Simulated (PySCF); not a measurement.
Gas-phase reaction: InH + 2 H + 3 CH2NH = In(CH3)3.NH3 + N2

Energies from PySCF, thermal terms from the rigid-rotor harmonic-oscillator model, ideal gas at 1 bar. † marks an energy on the PBE0/def2-TZVP geometry and frequencies. MP2 freezes the core. Open shells (unrestricted): H (multiplicity 2); the rest are closed-shell singlets. B3LYP is the form with VWN-RPA correlation. In: scalar-relativistic def2 core potential, no spin-orbit coupling. Adducts (In(CH3)3.NH3) have no counterpoise correction, and HF, PBE, BLYP, B3LYP and PBE0 lack dispersion. InH, CH2NH, In(CH3)3.NH3: computed as isolated molecules; such fragments, hydroxides, amides, oligomers or adducts are transient or little studied in the gas. MP2 isn't extrapolated to the basis-set limit; its ΔH°(298 K) is -933.7 kJ in def2-SVP and -960.7 kJ in def2-TZVPP. The harmonic model lacks anharmonicity and excited electronic states, which grow with temperature; levels with a mode under 35 cm⁻¹ are left out. Soft modes under 120 cm⁻¹ make the harmonic entropy rough for In(CH3)3.NH3.

| level | ΔE electronic, kJ | ΔH°(298 K), kJ | ΔS°(298 K), J/K | ΔG°(2000 K), kJ |
|---|---|---|---|---|
| B3LYP/def2-TZVP† | -911 | -853 | -469 | 37 |
| BLYP/def2-TZVP† | -867 | -809 | -469 | 81 |
| MP2/def2-SVP† | -992 | -934 | -469 | -45 |
| MP2/def2-TZVPP† | -1019 | -961 | -469 | -72 |
| PBE/def2-TZVP† | -920 | -862 | -469 | 27 |
ΔH° is lowest at MP2/def2-TZVPP† and highest at BLYP/def2-TZVP†. No reference value is set beside these.
